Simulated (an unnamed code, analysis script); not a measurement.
```
! title: Magnetovolume effects in Co
! method: r²SCAN, PAW set soft_2 (files made for PBE); collinear runs of a cell scaled along its periodic directions, from three starts (and 3 further levels or steps)
! program: the unnamed code and analysis script 1
! settings of one run: cutoff 500 eV, 19×19×5 k-mesh, Fermi-Dirac occupations, smearing width 0.1 eV, r2SCAN, starting moments 2 2 2 2 μB
! notes: The program’s warnings: stability check not made and stress SCF threshold loose. Both magnetic starts, which share one pattern of signs, end on one state at every size; other orders were not tried. Without spin the lowest energy lies at 0.95, under the magnetic state’s 1: moments expand the cell. The cell’s shape and the atoms were not relaxed.
! lowest run: factor 1, initial moments
! largest moment, initial start: 1.72 μB at 0.8 to 2.06 μB at 1.16
! gain by magnetism: 256.0 to 682.7 meV/atom
CELL_PARAMETERS angstrom
2.47056 0.00000 0.00000
-1.23528 2.13957 0.00000
0.00000 0.00000 8.08823
ATOMIC_POSITIONS crystal
Co 0.00000 0.00000 0.00000
Co 0.33333 0.66667 0.25000
Co 0.00000 0.00000 0.50000
Co 0.66667 0.33333 0.75000
```

Wall times in the study that this comes from, which may hold more runs than are used here (unnamed code, Co, 4 atoms, cutoff 500 eV), on shared hosts:

| run | level | k-mesh | hardware | runs | wall time |
| --- | --- | --- | --- | --- | --- |
| SCF | r2SCAN, spin-polarised | 15×15×4 | 4 threads of Arm Neoverse N1 | 1 | 39 s |
| SCF, from a saved state | r2SCAN, spin-polarised | 18×18×5 | 4 threads of Arm Neoverse N1 | 1 | 23 s |
| SCF | r2SCAN, spin-polarised | 19×19×5 | 1 thread of Arm Neoverse N1 | 16 | 2.5 to 4.8 min each |
| SCF | r2SCAN | 19×19×5 | 1 thread of Arm Neoverse N1 | 8 | 42 to 80 s each |

Each time is that of one step. Some steps read the files of earlier runs, which need not all be listed here.

[Logs and program files are shortened in this print: banners, set-up blocks, solver, clock and traceback lines can be left out without a mark of their own.]

[Logs are printed without paths, hosts, clocks, repeated set-up lines and the standing remarks that a program may print on its own settings, such as how far it seeks lower states.]

[Hosts, paths, dates, database ids (printed as entryN), source tags and the programs' standing remarks are cut or masked in the printed files.]
